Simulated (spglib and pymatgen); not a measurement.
Space group Fm-3m (No. 225); a = b = c = 8.427 Å, α = β = γ = 90.00°

```
atom  site  symmetry       x       y       z
----  ----  --------  ------  ------  ------
Ba      8c      -43m  0.2500  0.2500  0.2500
Lu      4b      m-3m  0.5000  0.5000  0.5000
Sb      4a      m-3m  0.0000  0.0000  0.0000
O      24e      4m.m  0.0000  0.0000  0.2397
```

Treat the ions as point charges Ba +2, Lu +3, Sb +5, O -2: what are the Madelung potentials and the lattice sum per formula unit?

Ewald energy -349.86 eV per Ba2LuSbO6 (-33756 kJ/mol). Potentials: Ba (8c) -18.39 V, Lu (4b) -33.85 V, Sb (4a) -51.04 V, O (24e) 22.45 V (zero of potential: the cell average). This is the point-charge term alone, without repulsion, polarisation or covalency.

Coordinates from mp-1078185 of the Materials Project (computed, not measured). Worked out with spglib and pymatgen to 0.01 Å.
